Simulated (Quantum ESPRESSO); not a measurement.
**Variants of one calculation on CdIn₂O₄ (Fd-3m, 14 atoms in the cell)**

```
CdIn2O4
1.0
    0.00000     4.60871     4.60871
    4.60871     0.00000     4.60871
    4.60871     4.60871     0.00000
Cd In O
2 4 8
Cartesian
  2.30436   2.30436   2.30436
  0.00000   0.00000   0.00000
  5.76089   3.45654   3.45654
  3.45654   3.45654   5.76089
  3.45654   5.76089   3.45654
  5.76089   5.76089   5.76089
  7.94312   7.94312   7.94312
  3.57867   5.63876   5.63876
  5.88302   5.88302   7.94312
  5.63876   3.57867   5.63876
  7.94312   5.88302   5.88302
  3.57867   3.57867   3.57867
  5.88302   7.94312   5.88302
  5.63876   5.63876   3.57867
```

Base run A: LDA (PZ), GBRV 1.5 ultrasoft (LDA) pseudopotentials run with Quantum ESPRESSO, self-consistent single point.

Its settings: ecutwfc = 40 Ry; ecutrho = 200 Ry; occupations = smearing; smearing = gauss; degauss = 0.00147 Ry; potentials = {Cd: cd_lda_v1.uspp.F.UPF, In: in_lda_v1.4.uspp.F.UPF, O: o_lda_v1.2.uspp.F.UPF}; K_POINTS = automatic 4 4 4 0 0 0; conv_thr = 1e-11 Ry; mixing_beta = 0.3.

The starting cell comes from a database of computed structures (which also holds hypothetical and non-ambient phases and stackings), without a prior relaxation at this level. Its lattice was rescaled by a random factor within 2.5 % of one. In the base run, with a pressure of about -7 GPa the cell is away from its equilibrium volume at this level.

ΔF is the free energy per atom less that of run A. 

Run A gave: pressure (GPa) -6.59; largest force (eV/Å) 0.068; gap on the mesh (eV) 0.896; k-points 8.

Runs:
- B: ecutwfc: 40 Ry → 60 Ry; ecutrho: 200 Ry → 300 Ry
- C: ecutrho: 200 Ry → 320 Ry
- D: K_POINTS: automatic 4 4 4 0 0 0 → automatic 3 3 3 0 0 0
- E: K_POINTS: automatic 4 4 4 0 0 0 → automatic 8 8 8 0 0 0
- F: conv_thr: 1e-11 Ry → 7.3e-06 Ry
- G: nosym: default → true
- H: diagonalization: default → paro
- I: mixing_ndim: default → 2

Q: What does run F change against A?

A: The free energy stays essentially unchanged (within 1 meV/atom), the pressure goes from -6.59 to -6.69 GPa, the largest force moves little (0.068 to 0.065 eV/Å) and the gap on the mesh moves little (0.896 to 0.895 eV).

Q: What does run B change against A?

A: The free energy drops by 32.8 meV/atom, the pressure hardly changes (-6.59 to -6.66 GPa), the largest force hardly changes (0.068 to 0.067 eV/Å) and the gap on the mesh hardly changes (0.896 to 0.899 eV).

| run | ΔF (meV/atom) | pressure (GPa) | largest force (eV/Å) | gap on the mesh (eV) | k-points |
|---|---|---|---|---|---|
| A | 0.00 | -6.59 | 0.068 | 0.896 | 8 |
| B | -32.8 | -6.66 | 0.067 | 0.899 | 8 |
| C | -0.06 | -6.59 | 0.068 | 0.896 | 8 |
| D | 0.95 | -6.61 | 0.069 | 0.903 | 4 |
| E | -0.18 | -6.58 | 0.067 | 0.897 | 29 |
| F | 0.00 | -6.69 | 0.065 | 0.895 | 8 |
| G | 0.00 | -6.59 | 0.068 | 0.896 | 36 |
| H | 0.00 | -6.59 | 0.068 | 0.896 | 8 |
| I | 0.00 | -6.59 | 0.068 | 0.896 | 8 |
